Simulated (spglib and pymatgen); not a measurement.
Space group P6₃22 (No. 182); a = 11.279 Å, b = 11.279 Å, c = 12.150 Å, α = 90.00°, β = 90.00°, γ = 120.00°

| atom | site | symmetry | x | y | z |
|---|---|---|---|---|---|
| Cs | 2b | 3.2 | 0.0000 | 0.0000 | 0.2500 |
| Nb | 12i | 1 | 0.3228 | 0.5178 | 0.1528 |
| I | 12i | 1 | 0.0262 | 0.3772 | 0.1586 |
| I | 6g | .2. | 0.2842 | 0.2842 | 0.0000 |
| I | 4f | 3.. | 0.6667 | 0.3333 | 0.0421 |

Compute the powder pattern for Cu Kα radiation (λ = 1.54184 Å).

Simulated powder pattern, Cu Kα, λ = 1.54184 Å (kinematic, ideal powder, no thermal factors, no anomalous dispersion; the 30 strongest lines at most, above 1 %, up to 2θ = 90°):

```tsv
2θ (°)	d (Å)	I/Imax (%)	hkl
9.05	9.767	42	(1 0 -1 0)
11.62	7.613	100	(1 0 -1 1)
23.37	3.806	31	(2 0 -2 2)
25.21	3.532	26	(2 1 -3 1)
27.11	3.290	92	(1 1 -2 3)
27.39	3.256	90	(3 0 -3 0)
28.29	3.155	31	(2 1 -3 2)
30.83	2.900	13	(1 0 -1 4)
32.60	2.747	10.0	(2 2 -4 1)
32.83	2.728	7.5	(2 1 -3 3)
33.90	2.644	16	(3 1 -4 1)
36.31	2.474	12	(3 1 -4 2)
38.16	2.358	24	(1 0 -1 5)
38.92	2.314	70	(2 2 -4 3)
40.04	2.252	13	(3 1 -4 3)
40.95	2.204	27	(3 2 -5 1)
43.02	2.102	53	(3 2 -5 2)
43.81	2.067	9.9	(2 2 -4 4)
44.75	2.025	13	(0006)
44.83	2.022	9.0	(3 1 -4 4)
50.62	1.803	17	(3 2 -5 4)
52.44	1.745	8.2	(4 1 -5 4)
52.72	1.736	10	(5 1 -6 1)
53.27	1.720	8.0	(3 0 -3 6)
54.44	1.685	8.8	(5 1 -6 2)
55.90	1.645	12	(2 2 -4 6)
56.53	1.628	12	(6 0 -6 0)
68.36	1.372	8.3	(3 2 -5 7)
76.59	1.244	7.9	(5 4 -9 1)
79.15	1.210	9.6	(7 0 -7 5)+(5 3 -8 5)
```

Coordinates from mp-570455 of the Materials Project (computed, not measured). Analysis: spglib and pymatgen, 0.01 Å.
